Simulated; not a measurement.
A geometry optimisation was started from the structure below. [C4H9Si]+ (intended: bonds 1 C–C, 9 C–H, 3 C–Si), torsions set: C1-C2-Si3-C4 = 90 deg, C4-Si3-C5-H12 = -60 deg.

```xyz
14

C      2.4047    -0.5917    -0.1269
C      1.5291     0.4133    -0.1068
Si    -0.3229     0.2091    -0.0046
C     -1.1141     0.1547     1.6976
C     -1.3612     0.0310    -1.5603
H      2.1146    -1.6286    -0.0843
H      3.4679    -0.4031    -0.1796
H      1.9098     1.4296    -0.1413
H     -1.8658     0.9331     1.8152
H     -1.6211    -0.7956     1.8665
H     -0.3814     0.2795     2.4949
H     -1.8863    -0.9251    -1.5801
H     -0.7540     0.0826    -2.4637
H     -2.1193     0.8110    -1.6265
```
Charge +1, spin multiplicity 1.

The numbers are results of PBE0/def2-TZVP, restricted, not measurements.

After 47 energy evaluations the energy has fallen by 44.6 kJ/mol and the intended bonds are there. The end point (C1): minimum. The set torsions now read 179, -47°.

Final geometry:
```xyz
14

C      2.2986    -0.2808    -0.7025
C      1.5222     0.0367     0.3450
Si    -0.2741     0.0777     0.2022
C     -1.2779     0.4844     1.6704
C     -1.1092    -0.2992    -1.3779
H      1.8929    -0.5302    -1.6780
H      3.3815    -0.3026    -0.6208
H      1.9850     0.2786     1.2987
H     -2.2335     0.9375     1.3978
H     -1.5006    -0.4510     2.2030
H     -0.7389     1.1332     2.3641
H     -1.9214    -1.0122    -1.2005
H     -0.4464    -0.6917    -2.1484
H     -1.5782     0.6192    -1.7531
```

Bonds are judged by distance (1.2 times the sum of covalent radii, 1.32 for bridging hydrogen, 1.5 where pieces are held stiffly; atoms across a flat four-ring of two O, N, S or halogen bridges, and doubly bridged s-block atoms, are not joined).
